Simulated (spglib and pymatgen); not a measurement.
Space group Pnma (No. 62); a = 7.2925 Å, b = 4.5598 Å, c = 7.7905 Å, α = β = γ = 90.00°

| atom | site | symmetry | x | y | z |
|---|---|---|---|---|---|
| La | 4c | .m. | 0.0257 | 0.2500 | 0.3057 |
| Ga | 4c | .m. | 0.1628 | 0.2500 | 0.9249 |
| Pt | 4c | .m. | 0.2147 | 0.7500 | 0.1004 |

**Question.** List the spots of the zero-order Laue zone for the beam along [010].

**Answer.** one of each Friedel pair, out to 0.48 1/Å (kinematic intensities, thin crystal, no double diffraction; above 0.5 % of the strongest):

```json
[
 {"hkl": "002", "g (1/Å)": "0.257", "d (Å)": "3.895", "I (%)": "7.0"},
 {"hkl": "200", "g (1/Å)": "0.274", "d (Å)": "3.646", "I (%)": "0.6"},
 {"hkl": "102", "g (1/Å)": "0.291", "d (Å)": "3.436", "I (%)": "18"},
 {"hkl": "1 0 -2", "g (1/Å)": "0.291", "d (Å)": "3.436", "I (%)": "18"},
 {"hkl": "201", "g (1/Å)": "0.303", "d (Å)": "3.302", "I (%)": "12"},
 {"hkl": "2 0 -1", "g (1/Å)": "0.303", "d (Å)": "3.302", "I (%)": "12"},
 {"hkl": "202", "g (1/Å)": "0.376", "d (Å)": "2.662", "I (%)": "100"},
 {"hkl": "2 0 -2", "g (1/Å)": "0.376", "d (Å)": "2.662", "I (%)": "100"},
 {"hkl": "103", "g (1/Å)": "0.409", "d (Å)": "2.446", "I (%)": "46"},
 {"hkl": "1 0 -3", "g (1/Å)": "0.409", "d (Å)": "2.446", "I (%)": "46"},
 {"hkl": "301", "g (1/Å)": "0.431", "d (Å)": "2.320", "I (%)": "98"},
 {"hkl": "3 0 -1", "g (1/Å)": "0.431", "d (Å)": "2.320", "I (%)": "98"},
 {"hkl": "203", "g (1/Å)": "0.473", "d (Å)": "2.115", "I (%)": "2.0"},
 {"hkl": "2 0 -3", "g (1/Å)": "0.473", "d (Å)": "2.115", "I (%)": "2.0"},
 {"hkl": "302", "g (1/Å)": "0.485", "d (Å)": "2.062", "I (%)": "60"},
 {"hkl": "3 0 -2", "g (1/Å)": "0.485", "d (Å)": "2.062", "I (%)": "60"}
]
```

The structure is the DFT-relaxed one (GGA, GGA+U or r2SCAN) of Materials Project entry mp-1095587. Worked out with spglib and pymatgen to 0.01 Å.
